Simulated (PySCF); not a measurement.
CF3O3S, SMILES C(F)(S(=O)([O])=O)(F)F (connectivity only; charge and spin as stated), charge -1, multiplicity 1. Atoms are numbered in the order given.

```xyz
8

O      1.2483     0.7207    -1.2406
S      0.0000     0.0000    -0.9236
O     -1.2483     0.7207    -1.2406
O      0.0000    -1.4414    -1.2406
C      0.0000     0.0000     0.9484
F      0.0000     1.2450     1.4394
F      1.0782    -0.6225     1.4394
F     -1.0782    -0.6225     1.4394
```
Charge -1, spin multiplicity 1.

Geometry: PBE0-D3(BJ)/def2-SVPD. The multiplicity is an assumed one; no other spin state was optimised. The isomer is the one that the SMILES or the coordinates give; other isomers of the formula were not compared.

These are CAM-B3LYP/def2-SVPD (PySCF) values and carry that method's errors.

Gas-phase values at a fixed geometry.

Computed frontier levels, gap, dipole moment and polarisability:
The highest occupied level is -4.65 eV and the lowest empty level is 4.80 eV. The orbital gap is 9.45 eV, the dipole moment about the centre of nuclear charge is 4.27 D and the mean static polarisability is 52.2 bohr³ (7.74 Å³). The polarisability, principal values is 51.5, 51.5, 53.7 bohr³.
